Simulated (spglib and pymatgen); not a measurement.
## BaYb2O4: one structure

BaYb2O4: orthorhombic, a = 10.3741 Å, b = 3.5445 Å, c = 12.1152 Å, α = 90.00°, β = 90.00°, γ = 90.00°.

Task: Give the spacings of the planes (3 1 -2) and (-2 3 3) and the angle between them.

Result: d(3 1 -2) = 2.291 Å, d(-2 3 3) = 1.108 Å, angle between normals 68.8°; both lie in the zone [9 -5 11].

Task: Give the spacings of the planes (1 0 -1) and (2 -2 1) and the angle between them.

Result: d(1 0 -1) = 7.880 Å, d(2 -2 1) = 1.661 Å, angle between normals 81.1°; both lie in the zone [-2 -3 -2].

Task: Give the spacings of the planes (-2 3 2) and (-1 1 3) and the angle between them.

Result: d(-2 3 2) = 1.132 Å, d(-1 1 3) = 2.580 Å, angle between normals 29.4°; both lie in the zone [741].

Structure: Materials Project mp-754422, relaxed with DFT. Worked out with spglib and pymatgen to 0.01 Å.
